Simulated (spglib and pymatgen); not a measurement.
Space group I4/mmm (No. 139); a = 3.4385 Å, b = 3.4385 Å, c = 9.3042 Å, α = 90.00°, β = 90.00°, γ = 90.00°

| atom | site | symmetry | x | y | z |
|---|---|---|---|---|---|
| Lu | 2a | 4/mmm | 0.0000 | 0.0000 | 0.0000 |
| Fe | 4d | -4m2 | 0.0000 | 0.5000 | 0.2500 |
| B | 4e | 4mm | 0.0000 | 0.0000 | 0.3937 |

Question: Expand the sites to the full conventional cell.

Answer: 10 atoms, in fractional coordinates:

| atom | x | y | z |
|---|---|---|---|
| Lu | 0.0000 | 0.0000 | 0.0000 |
| Lu | 0.5000 | 0.5000 | 0.5000 |
| Fe | 0.0000 | 0.5000 | 0.2500 |
| Fe | 0.0000 | 0.5000 | 0.7500 |
| Fe | 0.5000 | 0.0000 | 0.2500 |
| Fe | 0.5000 | 0.0000 | 0.7500 |
| B | 0.0000 | 0.0000 | 0.3937 |
| B | 0.0000 | 0.0000 | 0.6063 |
| B | 0.5000 | 0.5000 | 0.1063 |
| B | 0.5000 | 0.5000 | 0.8937 |

Coordinates from mp-12061 of the Materials Project (computed, not measured). Worked out with spglib and pymatgen to 0.01 Å.
